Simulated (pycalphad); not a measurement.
Computed with pycalphad from the COST 507 light-alloy database (1999), at 1 atm. These are 1990s assessments: newer ones move some temperatures and phases. Phase fractions are per mole of atoms.

Q: Give the equilibrium state of Al-46.14Sn-0.6202Zn (wt.%) at 480 K.

A: fcc, fraction 0.835, with 0.01 Sn, 1.1 Zn wt.%; bct (Sn), fraction 0.165, with 99.79 Sn, 0.04 Zn wt.%.

Q: Give the equilibrium state of Al-46.14Sn-0.6202Zn (wt.%) at 840 K.

A: fcc, fraction 0.677, with 0.83 Sn, 0.51 Zn wt.%; liquid, fraction 0.323, with 81.3 Sn, 0.71 Zn wt.%.
